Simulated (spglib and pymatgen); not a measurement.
```
CELL_PARAMETERS angstrom
      4.11247     0.00000     0.00000
      0.00000     9.84408     0.00000
      0.00000     0.00000     6.68943
ATOMIC_POSITIONS crystal
  Ba 0.50000 0.00000 0.47391
  Ba 0.00000 0.50000 0.52609
  Fe 0.50000 0.33447 0.12249
  Fe 0.00000 0.83447 0.87751
  Fe 0.50000 0.66553 0.12249
  Fe 0.00000 0.16553 0.87751
  S  0.50000 0.71072 0.76799
  S  0.00000 0.21072 0.23201
  S  0.50000 0.28928 0.76799
  S  0.00000 0.78928 0.23201
  O  0.50000 0.50000 0.27649
  O  0.00000 0.00000 0.72351
```

Q: Give it as an XYZ file.

A: 
```xyz
12
Lattice="4.1125 0.0000 0.0000 0.0000 9.8441 0.0000 0.0000 0.0000 6.6894" Properties=species:S:1:pos:R:3 pbc="T T T"
Ba     2.0562     0.0000     3.1702
Ba     0.0000     4.9220     3.5192
Fe     2.0562     3.2925     0.8194
Fe     0.0000     8.2146     5.8700
Fe     2.0562     6.5515     0.8194
Fe     0.0000     1.6295     5.8700
S      2.0562     6.9964     5.1374
S      0.0000     2.0743     1.5520
S      2.0562     2.8477     5.1374
S      0.0000     7.7697     1.5520
O      2.0562     4.9220     1.8496
O      0.0000     0.0000     4.8399
```

Structure: Materials Project mp-1095213, relaxed with DFT. Worked out with spglib and pymatgen to 0.01 Å.
